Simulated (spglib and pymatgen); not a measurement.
# PrCo4B in P6/mmm

Space group P6/mmm (No. 191); a = b = 5.122 Å, c = 6.836 Å, α = β = 90.00°, γ = 120.00°

```json
[
 {"atom": "Pr", "site": "1b", "symmetry": "6/mmm", "x": "0.0000", "y": "0.0000", "z": "0.5000"},
 {"atom": "Pr", "site": "1a", "symmetry": "6/mmm", "x": "0.0000", "y": "0.0000", "z": "0.0000"},
 {"atom": "Co", "site": "6i", "symmetry": "2mm", "x": "0.5000", "y": "0.5000", "z": "0.2898"},
 {"atom": "Co", "site": "2c", "symmetry": "-6m2", "x": "0.3333", "y": "0.6667", "z": "0.0000"},
 {"atom": "B", "site": "2d", "symmetry": "-6m2", "x": "0.3333", "y": "0.6667", "z": "0.5000"}
]
```

Problem. Generate every atomic position in the conventional cell.

Solution. 12 atoms, in fractional coordinates:

```csv
atom,x,y,z
Pr,0.0000,0.0000,0.5000
Pr,0.0000,0.0000,0.0000
Co,0.0000,0.5000,0.2898
Co,0.0000,0.5000,0.7102
Co,0.5000,0.0000,0.2898
Co,0.5000,0.0000,0.7102
Co,0.5000,0.5000,0.2898
Co,0.5000,0.5000,0.7102
Co,0.3333,0.6667,0.0000
Co,0.6667,0.3333,0.0000
B,0.3333,0.6667,0.5000
B,0.6667,0.3333,0.5000
```

Structure: Materials Project mp-11610, relaxed with DFT. By spglib and pymatgen, symprec 0.01 Å.
